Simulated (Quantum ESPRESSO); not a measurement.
```xyz
10
Lattice="0.0000 5.9175 5.9175 5.9175 0.0000 5.9175 5.9175 5.9175 0.0000" Properties=species:S:1:pos:R:3 pbc="T T T"
Cs     8.8762     8.8762     8.8762
Cs     2.9587     2.9587     2.9587
In     5.9175     5.9175     5.9175
Sb     0.0000     0.0000     0.0000
Br     2.8340     5.9175     5.9175
Br     9.0010     5.9175     5.9175
Br     5.9175     2.8340     5.9175
Br     5.9175     9.0010     5.9175
Br     5.9175     5.9175     2.8340
Br     5.9175     5.9175     9.0010
```
The geometry is a computed Materials Project entry, not a measured one. It is Cs2InSbBr6 in Fm-3m; whether this form has been observed was not checked. Stability against distortions was not tested.

A lattice sum over point charges, one formal value an element (Cs +1, In +1, Sb +3, Br -1), with no Sternheimer factor, costs far less than a self-consistent run. Taken along the main axis of each site's self-consistent tensor, it gives:

```
site                          V along that axis, point charges (a.u.)
----------------------------  ---------------------------------------
Br (atoms 5, 6, 7, 8, 9, 10)                                    0.034
```

**Question.** How do the values of PBE PAW (JTH datasets; density from pw.x of a modified build of Quantum ESPRESSO, gradients reconstructed from it by a script) compare?

**Answer.** 
```csv
site,"Vzz, PAW (a.u.)",PAW over point charges
Br,2.836,83
```
  Cores are frozen. Against all-electron runs on small test molecules, this scheme's |Vzz| missed by −5 % on Br.
